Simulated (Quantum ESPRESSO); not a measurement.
```xyz
4
Lattice="3.4689 0.0000 0.0000 -1.7345 3.0042 0.0000 0.0000 0.0000 4.2198" Properties=species:S:1:pos:R:3 pbc="T T T"
Mg     1.7345     1.0014     3.1649
Mg     0.0000     2.0028     1.0550
O      1.7345     1.0014     1.0550
O      0.0000     2.0028     3.1649
```
The cell was made here from a computed Materials Project entry: strained by +1 % along the unique axis and by -0.5 % across it, atoms relaxed (PBE without dispersion, pw.x of a modified build of Quantum ESPRESSO, symmetry kept). The parent is MgO in P6₃/mmc; whether this form has been observed was not checked. Stability against distortions was not tested.

A lattice sum over point charges, one formal value an element (Mg +2, O -2), with no Sternheimer factor, costs far less than a self-consistent run. Taken along the main axis of each site's self-consistent tensor, it gives:

| site | V along that axis, point charges (a.u.) |
|---|---|
| Mg (atoms 1, 2) | 0.003 |
| O (atoms 3, 4) | -0.003 |

Q: How do the values of PBE PAW (JTH datasets; density from pw.x of Quantum ESPRESSO, gradients reconstructed from it by a script) compare?

A: 
```
site  Vzz, PAW (a.u.)  PAW over point charges
----  ---------------  ----------------------
Mg              0.024                     7.5
O              -0.047                      15
```
  Cores are frozen. Against all-electron runs on small test molecules, this scheme's |Vzz| missed by −2 to +6 % on O. Mg had no test against all-electron runs.
